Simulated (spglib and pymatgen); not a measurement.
Space group I4/mmm (No. 139); a = 4.318 Å, b = 4.318 Å, c = 16.004 Å, α = 90.00°, β = 90.00°, γ = 90.00°

```
atom  site  symmetry       x       y       z
----  ----  --------  ------  ------  ------
Nd      4e       4mm  0.0000  0.0000  0.3227
Sc      4c      mmm.  0.0000  0.5000  0.0000
Ge      4e       4mm  0.0000  0.0000  0.1223
```

**Question.** How many optical modes are there at Γ, of which symmetry, and which show in IR and Raman spectra?

**Answer.** Point group 4/mmm, 6 atoms in the primitive cell, 18 modes. Γ = 2A1g + 2Eg + 3A2u + B2u + 4Eu. Acoustic: A2u + Eu. IR active: 2A2u + 3Eu. Raman active: 2A1g + 2Eg. Silent: B2u. (Labels as in phonopy's character tables, standard setting.)

**Question.** State what symmetry allows for the dielectric, piezoelectric and elastic tensors.

**Answer.** 
| Property | Value |
|---|---|
| Point group | 4/mmm |
| Centre of inversion | yes |
| Chiral (Sohncke) group | no |
| Spontaneous polarisation | forbidden |
| Dielectric tensor | 2 independent; non-zero ε11, ε22, ε33 |
| Piezoelectric tensor | all zero |
| Elastic tensor | 6 independent; non-zero C11, C12, C13, C22, C23, C33, C44, C55, C66 |

(Cartesian frame: a along x, b in the xy plane; Voigt indices.)

Coordinates from mp-4854 of the Materials Project (computed, not measured). (spglib and pymatgen; tolerance 0.01 Å.)
